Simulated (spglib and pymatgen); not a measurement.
```cif
data_Mg6Tb2
_chemical_formula_sum 'Tb2 Mg6'
_space_group_name_H-M_alt 'P63/mmc'
_space_group_IT_number 194
_space_group_name_Hall '-P 6c 2c'
_cell_length_a 6.67672
_cell_length_b 6.67672
_cell_length_c 5.16798
_cell_angle_alpha 90.000
_cell_angle_beta 90.000
_cell_angle_gamma 120.000
loop_
_atom_site_label
_atom_site_type_symbol
_atom_site_symmetry_multiplicity
_atom_site_Wyckoff_symbol
_atom_site_fract_x
_atom_site_fract_y
_atom_site_fract_z
_atom_site_occupancy
Tb1 Tb 2 d 0.66667 0.33333 0.25000 1
Mg1 Mg 6 h 0.16302 0.32605 0.25000 1
```

**Question.** Which lines does a powder of this crystal give with neutron radiation (λ = 1.5401 Å)?

**Answer.** Simulated powder pattern, neutron, λ = 1.5401 Å (kinematic, ideal powder, no thermal factors, coherent scattering alone; the 30 strongest lines at most, above 1 %, up to 2θ = 90°):

| 2θ (°) | d (Å) | I/Imax (%) | hkl |
|---|---|---|---|
| 23.06 | 3.853 | 2.2 | (1 0 -1 1) |
| 30.89 | 2.891 | 22 | (2 0 -2 0) |
| 34.68 | 2.584 | 23 | (0002) |
| 35.54 | 2.523 | 100 | (2 0 -2 1) |
| 47.12 | 1.927 | 20 | (2 0 -2 2) |
| 54.95 | 1.669 | 31 | (2 2 -4 0) |
| 62.71 | 1.480 | 38 | (2 0 -2 3) |
| 64.38 | 1.446 | 6.1 | (4 0 -4 0) |
| 66.63 | 1.402 | 47 | (2 2 -4 2) |
| 67.17 | 1.392 | 34 | (4 0 -4 1) |
| 73.17 | 1.292 | 6.9 | (0004) |
| 73.64 | 1.285 | 1.1 | (3 2 -5 1) |
| 75.24 | 1.262 | 9.9 | (4 0 -4 2) |
| 81.51 | 1.180 | 9.2 | (2 0 -2 4) |
| 88.12 | 1.107 | 25 | (4 0 -4 3) |
| 89.61 | 1.093 | 8.2 | (4 2 -6 0) |

Structure: Materials Project mp-1187361, relaxed with DFT. Analysis: spglib and pymatgen, 0.01 Å.
